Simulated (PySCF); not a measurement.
Gas-phase reaction: FO ⇌ F + O

Method: PySCF energies plus ideal-gas RRHO corrections (1 bar). 'Table' is the NASA 1993 thermochemical table (part measured, part estimated). † marks an energy on the PBE0/def2-TZVP geometry and frequencies; other levels use their own. Open shells (unrestricted): FO (multiplicity 2, electronic degeneracy 4), F (multiplicity 2, electronic degeneracy 6), O (multiplicity 3, electronic degeneracy 9). Spin-orbit splitting is ignored; it lowers the true energy and changes the entropy of FO, F, O. The harmonic model lacks anharmonicity and excited electronic states, which grow with temperature; levels with a mode under 35 cm⁻¹ are left out. The table's entry may be an old estimate for FO (not checked at source).

ΔH° and ΔS° at 298 K: table 220 kJ, 103 J/K; PBE/def2-SVP 310 kJ, 105 J/K; PBE/def2-TZVP† 297 kJ, 105 J/K; PBE0/def2-TZVP 224 kJ, 105 J/K; r2SCAN/def2-TZVP† 241 kJ, 105 J/K.

Q: With the heat capacities included, give log10 K at 600, 1000, 1400, 2000, 2500 K for each.

A: 
| T (K) | table | PBE/def2-SVP | PBE/def2-TZVP† | PBE0/def2-TZVP | r2SCAN/def2-TZVP† |
|---|---|---|---|---|---|
| 600 | -13.6 | -21.4 | -20.3 | -13.9 | -15.4 |
| 1000 | -5.8 | -10.5 | -9.8 | -6.0 | -6.8 |
| 1400 | -2.4 | -5.7 | -5.2 | -2.5 | -3.1 |
| 2000 | 0.1 | -2.2 | -1.8 | 0.1 | -0.3 |
| 2500 | 1.3 | -0.5 | -0.2 | 1.3 | 1.0 |
Ten kJ in ΔG° is worth 0.87 decades in K at 600 K and 0.21 at 2500 K. Holding ΔH° and ΔS° at their 298 K values would give 0.8 (table), -1.0 (PBE/def2-SVP), -0.7 (PBE/def2-TZVP†) at 2500 K.
